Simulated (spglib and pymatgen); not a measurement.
**Sm(CoP)2 structure problem**

The cell below is in an arbitrary setting: basis, origin, orientation and order of atoms are not standard.

```xyz
5
Lattice="0.0000 0.0000 9.5129 1.9369 -1.9369 -4.7565 1.9369 1.9369 -4.7565" Properties=species:S:1:pos:R:3 pbc="T T T"
Co     1.5801     0.5310    -3.0453
Co     1.5801     0.5310     1.7111
P      1.5801    -1.4060     5.3567
P      1.5801    -1.4060     2.8220
Sm     1.5801    -1.4060    -0.6671
```

Task: Determine the space group and list the independent atoms.

Result: Tetragonal, point group 4/mmm, Pearson symbol tI10; the primitive cell holds 5 atoms. Sites, in one of the equivalent choices of origin:

Space group I4/mmm (No. 139); a = 3.874 Å, b = 3.874 Å, c = 9.513 Å, α = 90.00°, β = 90.00°, γ = 90.00°

```
atom  site  symmetry       x       y       z
----  ----  --------  ------  ------  ------
Sm      2a     4/mmm  0.0000  0.0000  0.0000
Co      4d      -4m2  0.0000  0.5000  0.2500
P       4e       4mm  0.0000  0.0000  0.3668
```

The structure is the DFT-relaxed one (GGA, GGA+U or r2SCAN) of Materials Project entry mp-573563. Worked out with spglib and pymatgen to 0.01 Å.
